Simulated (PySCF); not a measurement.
Stepwise substitution at one centre (Al H-SiH3). Gas-phase values, no solvent. Strings in code marks are SMILES.

Quantity: redistribution energy (mixed species minus the weighted end members), in kcal/mol.

Level 1: B3LYP/6-311+G** // B3LYP-D3(BJ)/def2-TZVP (PySCF)
Level 2: PBE/6-31G* // B3LYP-D3(BJ)/def2-TZVP (PySCF)
Level 3: HF/3-21G // B3LYP-D3(BJ)/def2-TZVP (PySCF)
Level 4: HF/6-31G* // B3LYP-D3(BJ)/def2-TZVP (PySCF)

| species | level 1 | level 2 | level 3 | level 4 |
|---|---|---|---|---|
| 1 of 3 H replaced by SiH3: `[AlH2][SiH3]` | 0.40 | 0.44 | 0.71 | 0.11 |
| 2 of 3 H replaced by SiH3: `[SiH3][AlH][SiH3]` | 0.38 | 0.46 | 0.76 | 0.07 |
